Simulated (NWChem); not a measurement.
Isomers of C$_{2}$H$_{4}$BFO$_{2}$, each optimised at PBE0/def2-SVP with NWChem, gas phase unless a solvent is named. Flexible species stand in one conformer each, which need not be the lowest.  Relative energies count from the lowest isomer at each level and are electronic, without zero-point energy, on those geometries.

A: C=C(F)B(O)O
B: O=CCB(O)F
C: B(CF)(O)C=O

| quantity | A | B | C |
|---|---|---|---|
| relative energy, B3LYP/def2-TZVP (kcal/mol) | 13.0 | 0.0 | 55.9 |
| dipole (D), PBE0/def2-SVP | 0.62 | 3.24 | 1.50 |
| highest harmonic frequency (cm⁻¹), PBE0/def2-SVP | 3902 | 3886 | 3795 |
